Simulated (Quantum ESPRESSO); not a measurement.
# Input and output of a self-consistent single point for BaPdO3 (P1, 5 atoms in the cell) (Quantum ESPRESSO)

Level of theory: PBEsol, GBRV 1.5 ultrasoft (PBESOL) pseudopotentials (plane waves; Quantum ESPRESSO).

Input:

```fortran
&CONTROL
 calculation = 'scf'
 prefix = 'run'
 outdir = './work'
 pseudo_dir = './'
 tprnfor = .true.
 tstress = .true.
/
&SYSTEM
 ibrav = 0
 nat = 5
 ntyp = 3
 ecutwfc = 40
 ecutrho = 320
 occupations = 'smearing'
 smearing = 'gaussian'
 degauss = 0.0073499
/
&ELECTRONS
 conv_thr = 1.0d-9
/
ATOMIC_SPECIES
Ba   137.3270  ba_pbesol_v1.uspp.F.UPF
Pd   106.4200  pd_pbesol_v1.4.uspp.F.UPF
O     15.9990  o_pbesol_v1.2.uspp.F.UPF
ATOMIC_POSITIONS {crystal}
Ba    0.008948000    0.004581000    0.002606000
Pd    0.495647000    0.495610000    0.500159000
O    -0.001147000    0.496579000    0.489561000
O     0.498574000    0.005540000    0.504097000
O     0.497978000    0.497689000    0.003576000
K_POINTS {automatic}
5 5 5  0 0 0
CELL_PARAMETERS {angstrom}
   4.128270000     0.000000000     0.000000000
   0.000000000     4.128270000     0.000000000
   0.000000000     0.000000000     4.128270000
```

The program printed (abridged):

```
     G-vector sticks info
     --------------------
     sticks:   dense  smooth     PW     G-vecs:    dense   smooth      PW
     Sum        1565     777    233                45961    16279    2601

     bravais-lattice index     =            0
     lattice parameter (alat)  =       7.8013  a.u.
     unit-cell volume          =     474.7893 (a.u.)^3
     number of atoms/cell      =            5
     number of atomic types    =            3
     number of electrons       =        44.00
     number of Kohn-Sham states=           26
     kinetic-energy cutoff     =      40.0000  Ry
     charge density cutoff     =     320.0000  Ry
     scf convergence threshold =      1.0E-09
     mixing beta               =       0.7000
     number of iterations used =            8  plain     mixing
     Exchange-correlation= SLA  PW   PSX  PSC
                           (   1   4  10   8   0   0   0)

     crystal axes: (cart. coord. in units of alat)
               a(1) = (   1.000000   0.000000   0.000000 )
               a(2) = (   0.000000   1.000000   0.000000 )
               a(3) = (   0.000000   0.000000   1.000000 )

     reciprocal axes: (cart. coord. in units 2 pi/alat)
               b(1) = (  1.000000  0.000000  0.000000 )
               b(2) = (  0.000000  1.000000  0.000000 )
               b(3) = (  0.000000  0.000000  1.000000 )

     ./ba_pbesol_v1.uspp.F.UPF
     Pseudo is Ultrasoft + core correction, Zval = 10.0
     Using radial grid of  907 points,  7 beta functions with:
     Q(r) pseudized with  6 coefficients,  rinner =    1.700   1.700   1.700
                                                       1.700   1.700   1.700
                                                       1.700

     ./pd_pbesol_v1.4.uspp.F.UPF
     Pseudo is Ultrasoft + core correction, Zval = 16.0
     Using radial grid of  887 points,  6 beta functions with:
     Q(r) pseudized with  8 coefficients,  rinner =    1.130   1.130   1.130
                                                       1.130   1.130

     ./o_pbesol_v1.2.uspp.F.UPF
     Pseudo is Ultrasoft + core correction, Zval =  6.0
     Using radial grid of  737 points,  5 beta functions with:
     Q(r) pseudized with  8 coefficients,  rinner =    0.900   0.900   0.900
                                                       0.900   0.900

     atomic species   valence    mass     pseudopotential
     Ba               10.00   137.32700     Ba( 1.00)
     Pd               16.00   106.42000     Pd( 1.00)
     O                 6.00    15.99900     O ( 1.00)

     No symmetry found

   Cartesian axes

     site n.     atom                  positions (alat units)
         1        Ba     tau(   1) = (   0.0089480   0.0045810   0.0026060  )
         2        Pd     tau(   2) = (   0.4956470   0.4956100   0.5001590  )
         3        O      tau(   3) = (  -0.0011470   0.4965790   0.4895610  )
         4        O      tau(   4) = (   0.4985740   0.0055400   0.5040970  )
         5        O      tau(   5) = (   0.4979780   0.4976890   0.0035760  )

     number of k points=    63  Gaussian smearing, width (Ry)=  0.0073
                       cart. coord. in units 2pi/alat
        k(    1) = (   0.0000000   0.0000000   0.0000000), wk =   0.0160000
        k(    2) = (   0.0000000   0.0000000   0.2000000), wk =   0.0320000
        k(    3) = (   0.0000000   0.0000000   0.4000000), wk =   0.0320000
   [... 60 lines left out ...]

     Dense  grid:    45961 G-vectors     FFT dimensions: (  45,  45,  45)

     Smooth grid:    16279 G-vectors     FFT dimensions: (  32,  32,  32)

     Initial potential from superposition of free atoms

     starting charge      43.4862, renormalised to      44.0000

     negative rho (up, down):  1.710E-01 0.000E+00

     Self-consistent Calculation

     iteration #  1     ecut=    40.00 Ry     beta= 0.70
     Davidson diagonalization with overlap
     ethr =  1.00E-02,  avg # of iterations =  2.0

     negative rho (up, down):  1.628E-01 0.000E+00

     total energy              =    -362.34802858 Ry
     estimated scf accuracy    <       5.16204931 Ry

     iteration #  2     ecut=    40.00 Ry     beta= 0.70
     Davidson diagonalization with overlap
     ethr =  1.00E-02,  avg # of iterations =  2.9

     negative rho (up, down):  1.658E-01 0.000E+00

     total energy              =    -363.95706300 Ry
     estimated scf accuracy    <      15.26879420 Ry

     iteration #  3     ecut=    40.00 Ry     beta= 0.70
     Davidson diagonalization with overlap
     ethr =  1.00E-02,  avg # of iterations =  2.6

     negative rho (up, down):  1.660E-01 0.000E+00

     total energy              =    -365.46413091 Ry
     estimated scf accuracy    <       0.47642315 Ry

   [... 9 blocks of this kind left out ...]

     iteration # 13     ecut=    40.00 Ry     beta= 0.70
     Davidson diagonalization with overlap
     ethr =  1.93E-10,  avg # of iterations =  2.0

     negative rho (up, down):  1.663E-01 0.000E+00

     total energy              =    -365.54927938 Ry
     estimated scf accuracy    <          9.2E-09 Ry

     iteration # 14     ecut=    40.00 Ry     beta= 0.70
     Davidson diagonalization with overlap
     ethr =  2.09E-11,  avg # of iterations =  2.3

     negative rho (up, down):  1.663E-01 0.000E+00

     End of self-consistent calculation

          k = 0.0000 0.0000 0.0000 (  2007 PWs)   bands (ev):

   -40.9973 -40.9875 -40.9867 -15.0843  -7.2472  -6.5332  -6.5204  -0.2348
    -0.2332  -0.2313   6.6837   6.7207   6.7318   7.0731   7.0752   7.1471
     8.4557   8.4655   8.6321   8.6423   8.6878   9.2613   9.2655   9.2940
    14.7602  14.7709

          k = 0.0000 0.0000 0.2000 (  2016 PWs)   bands (ev):

   -40.9972 -40.9878 -40.9870 -15.0589  -7.2411  -6.5303  -6.4984  -0.1938
    -0.1897  -0.1472   5.3936   6.5195   6.5664   6.8003   6.8630   7.1004
     8.2506   8.3729   8.5234   8.8121   8.8352   9.4351   9.4484  10.3284
    15.3269  15.3922

   [... 61 blocks of this kind left out ...]

     the Fermi energy is     9.9422 ev

!    total energy              =    -365.54927939 Ry
     estimated scf accuracy    <          2.3E-10 Ry
     smearing contrib. (-TS)   =      -0.00347874 Ry
     internal energy E=F+TS    =    -365.54580064 Ry

     The total energy is F=E-TS. E is the sum of the following terms:
     one-electron contribution =    -124.53372872 Ry
     hartree contribution      =      90.68361831 Ry
     xc contribution           =     -80.04643424 Ry
     ewald contribution        =    -251.64925599 Ry

     convergence has been achieved in  14 iterations

     negative rho (up, down):  1.663E-01 0.000E+00

     Forces acting on atoms (cartesian axes, Ry/au):

     atom    1 type  1   force =    -0.00568357   -0.00322622   -0.00095019
     atom    2 type  2   force =     0.00857538    0.01562244    0.00515915
     atom    3 type  3   force =    -0.00356500    0.00259497    0.00318457
     atom    4 type  3   force =     0.00028507   -0.01738925    0.00082822
     atom    5 type  3   force =     0.00038812    0.00239806   -0.00822174

     Total force =     0.028179     Total SCF correction =     0.000009

     negative rho (up, down):  1.663E-01 0.000E+00
          total   stress  (Ry/bohr**3)                   (kbar)     P=      -67.53
  -0.00046413   0.00000279  -0.00000020          -68.28        0.41       -0.03
   0.00000279  -0.00045132   0.00000157            0.41      -66.39        0.23
  -0.00000020   0.00000157  -0.00046178           -0.03        0.23      -67.93

   JOB DONE.
```

The run converged in 14 iterations.

The starting cell comes from a database of computed structures (which also holds hypothetical and non-ambient phases and stackings), without a prior relaxation at this level. Its atoms were displaced at random from the sites of space group no. 221. Spin polarisation is off. With a pressure of about -7 GPa the cell is away from its equilibrium volume at this level.

Cost on one core of a shared machine: roughly 90 s.
